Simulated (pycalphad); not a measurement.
CALPHAD calculation (pycalphad, COST 507 light-alloy database (1999)), 1 atm. No gas phase is included, though pure Al would boil below 2777 °C. The database dates from 1999; later assessments differ in places, in temperatures and in the compounds included. Kinetics are ignored, which matters at the lower temperatures.

Molar enthalpy of Al-70.57Ta (at.%) in equilibrium (SER reference):

| T (°C) | H (kJ/mol) | phases |
|---|---|---|
| 2777 | 91.53 | liquid |
| 2627 | 85.74 | liquid |
| 2477 | 79.99 | liquid |
| 2402 | 77.13 | liquid |
| 2327 | 74.29 | liquid |
| 2177 | 66.15 | liquid + bcc |
| 2027 | 57.83 | liquid + bcc |
| 1877 | 31.26 | SIGMA |
| 1802 | 28.89 | SIGMA |
| 1727 | 26.54 | SIGMA |
| 1577 | 21.89 | SIGMA |
| 1427 | 17.31 | SIGMA |
| 1277 | 12.77 | SIGMA |
| 1127 | 8.27 | SIGMA |
| 977 | 3.80 | SIGMA |
| 827 | -0.63 | SIGMA |
| 677 | -5.04 | SIGMA |
| 527 | -9.40 | SIGMA |
| 377 | -13.57 | SIGMA |
| 227 | -17.60 | SIGMA |

Cooling from 2327 °C to 1877 °C, across the freezing range, releases 43.0 kJ/mol, or 317 J/g. The slope is 38 J/(mol K) in the liquid and 32 J/(mol K) just below the solidus, where it includes any heat of precipitation. Liquidus 2287 °C, solidus 1882 °C. Changes were sought between steps of 75 K, so a narrower field can be missed.

Database names, with the compositions (at.%) that they take in these runs: SIGMA: Ta 71 Al 28.
